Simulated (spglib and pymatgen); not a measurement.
## PrSn₂ in Cmmm

Space group Cmmm (No. 65); a = 4.495 Å, b = 16.508 Å, c = 4.607 Å, α = β = γ = 90.00°

```json
[
 {"atom": "Pr", "site": "4j", "symmetry": "m2m", "x": "0.5000", "y": "0.3566", "z": "0.5000"},
 {"atom": "Sn", "site": "4i", "symmetry": "m2m", "x": "0.0000", "y": "0.3108", "z": "0.0000"},
 {"atom": "Sn", "site": "2c", "symmetry": "mmm", "x": "0.0000", "y": "0.5000", "z": "0.5000"},
 {"atom": "Sn", "site": "2a", "symmetry": "mmm", "x": "0.0000", "y": "0.0000", "z": "0.0000"}
]
```

Q: Decompose the zone-centre vibrations into irreducible representations and say which are IR or Raman active.

A: Point group mmm, 6 atoms in the primitive cell, 18 modes. Γ = 2Ag + 2B1g + 2B3g + 4B1u + 4B2u + 4B3u. Acoustic: B1u + B2u + B3u. IR active: 3B1u + 3B2u + 3B3u. Raman active: 2Ag + 2B1g + 2B3g. Silent: none. (Labels as in phonopy's character tables, standard setting.)

The structure is the DFT-relaxed one (GGA, GGA+U or r2SCAN) of Materials Project entry mp-1025069. (spglib and pymatgen; tolerance 0.01 Å.)
